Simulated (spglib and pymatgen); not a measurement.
Space group P-1 (No. 2); a = 5.365 Å, b = 5.545 Å, c = 6.936 Å, α = 105.27°, β = 102.14°, γ = 106.93°

```json
[
 {"atom": "Cd", "site": "2i", "symmetry": "1", "x": "0.3379", "y": "0.6883", "z": "0.2342"},
 {"atom": "Ge", "site": "2i", "symmetry": "1", "x": "0.6859", "y": "0.3190", "z": "0.2500"},
 {"atom": "Ge", "site": "1b", "symmetry": "-1", "x": "0.0000", "y": "0.0000", "z": "0.5000"},
 {"atom": "Ge", "site": "1a", "symmetry": "-1", "x": "0.0000", "y": "0.0000", "z": "0.0000"},
 {"atom": "O", "site": "2i", "symmetry": "1", "x": "0.7087", "y": "0.1251", "z": "0.4113"},
 {"atom": "O", "site": "2i", "symmetry": "1", "x": "0.3758", "y": "0.2207", "z": "0.0502"},
 {"atom": "O", "site": "2i", "symmetry": "1", "x": "0.9340", "y": "0.3226", "z": "0.1187"},
 {"atom": "O", "site": "2i", "symmetry": "1", "x": "0.0854", "y": "0.9456", "z": "0.2520"},
 {"atom": "O", "site": "2i", "symmetry": "1", "x": "0.2752", "y": "0.3555", "z": "0.6003"}
]
```

### Question
How many optical modes are there at Γ, of which symmetry, and which show in IR and Raman spectra?

### Answer
Point group -1, 16 atoms in the primitive cell, 48 modes. Γ = 21Ag + 27Au. Acoustic: 3Au. IR active: 24Au. Raman active: 21Ag. Silent: none. (Labels as in phonopy's character tables, standard setting.)

### Question
Can this crystal be polar, piezoelectric or chiral, and how many independent tensor components has it?

### Answer
| Property | Result |
|---|---|
| Point group | -1 |
| Centre of inversion | yes |
| Chiral (Sohncke) group | no |
| Spontaneous polarisation | forbidden |
| Dielectric tensor | 6 independent; non-zero ε11, ε22, ε33, ε23, ε13, ε12 |
| Piezoelectric tensor | all zero |
| Elastic tensor | 21 independent; non-zero C11, C12, C13, C14, C15, C16, C22, C23, C24, C25, C26, C33, C34, C35, C36, C44, C45, C46, C55, C56, C66 |

(Cartesian frame: a along x, b in the xy plane; Voigt indices.)

The structure is the DFT-relaxed one (GGA, GGA+U or r2SCAN) of Materials Project entry mp-7762. (spglib and pymatgen; tolerance 0.01 Å.)
